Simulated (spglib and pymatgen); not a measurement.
Space group Pm-3m (No. 221); a = b = c = 4.1976 Å, α = β = γ = 90.00°

```csv
atom,site,symmetry,x,y,z
Sr,1b,m-3m,0.5000,0.5000,0.5000
Zr,1a,m-3m,0.0000,0.0000,0.0000
O,3d,4/mm.m,0.0000,0.0000,0.5000
```

In a 2×2×2 supercell of the conventional cell, repeated periodically, the Zr atom at (0.0000, 0.0000, 0.0000) of the first cell is replaced by Sc; no atom relaxes.

Q: Give the symmetry of the changed crystal and its independent sites.

A: Cubic, point group m-3m (order 48, from 48), Pearson symbol cP40. Sites in one of the equivalent settings:

Space group Pm-3m (No. 221); a = 8.3952 Å, b = 8.3952 Å, c = 8.3952 Å, α = 90.00°, β = 90.00°, γ = 90.00°

```csv
atom,site,symmetry,x,y,z
Sr,8g,.3m,0.2500,0.2500,0.2500
Sc,1a,m-3m,0.0000,0.0000,0.0000
Zr,3d,4/mm.m,0.0000,0.0000,0.5000
Zr,3c,4/mm.m,0.0000,0.5000,0.5000
Zr,1b,m-3m,0.5000,0.5000,0.5000
O,6e,4m.m,0.0000,0.0000,0.2500
O,12h,mm2..,0.0000,0.2500,0.5000
O,6f,4m.m,0.2500,0.5000,0.5000
```

The structure is the DFT-relaxed one (GGA, GGA+U or r2SCAN) of Materials Project entry mp-3323. Analysis: spglib and pymatgen, 0.01 Å.
